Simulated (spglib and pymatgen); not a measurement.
The cell below is in an arbitrary setting: basis, origin, orientation and order of atoms are not standard.

```yaml
crystal:
  lattice:
    - [6.61115, 0.00000, 0.00000]
    - [0.00000, 0.00000, -9.98214]
    - [-6.61115, 4.33949, 0.00000]
  atoms:
    - { symbol: Dy, position: [0.23321, 0.17399, 0.45232] }
    - { symbol: Dy, position: [0.28785, 0.85439, 0.95232] }
    - { symbol: Dy, position: [0.73321, 0.35439, 0.45232] }
    - { symbol: Dy, position: [0.78785, 0.67399, 0.95232] }
    - { symbol: Zn, position: [0.92914, 0.36915, 0.95232] }
    - { symbol: Zn, position: [0.73410, 0.96881, 0.95232] }
    - { symbol: Zn, position: [0.97330, 0.62133, 0.45232] }
    - { symbol: Zn, position: [0.78696, 0.05957, 0.45232] }
    - { symbol: Zn, position: [0.23410, 0.55957, 0.95232] }
    - { symbol: Zn, position: [0.09192, 0.86915, 0.45232] }
    - { symbol: Zn, position: [0.04776, 0.12133, 0.95232] }
    - { symbol: Zn, position: [0.54776, 0.40705, 0.95232] }
    - { symbol: Zn, position: [0.47330, 0.90705, 0.45232] }
    - { symbol: Zn, position: [0.59192, 0.65923, 0.45232] }
    - { symbol: Zn, position: [0.28696, 0.46881, 0.45232] }
    - { symbol: Zn, position: [0.42914, 0.15923, 0.95232] }
```

Find the space group, the conventional cell and the occupied Wyckoff positions.

Orthorhombic, point group mmm, Pearson symbol oP16; the primitive cell holds 16 atoms. Sites, in one of the equivalent choices of origin:

Space group Pnma (No. 62); a = 6.611 Å, b = 4.339 Å, c = 9.982 Å, α = 90.00°, β = 90.00°, γ = 90.00°

```json
[
 {"atom": "Dy", "site": "4c", "symmetry": ".m.", "x": "0.2227", "y": "0.7500", "z": "0.1598"},
 {"atom": "Zn", "site": "4c", "symmetry": ".m.", "x": "0.0372", "y": "0.2500", "z": "0.3929"},
 {"atom": "Zn", "site": "4c", "symmetry": ".m.", "x": "0.2236", "y": "0.2500", "z": "0.9546"},
 {"atom": "Zn", "site": "4c", "symmetry": ".m.", "x": "0.4186", "y": "0.2500", "z": "0.3550"}
]
```

Coordinates from mp-30626 of the Materials Project (computed, not measured). Analysis: spglib and pymatgen, 0.01 Å.
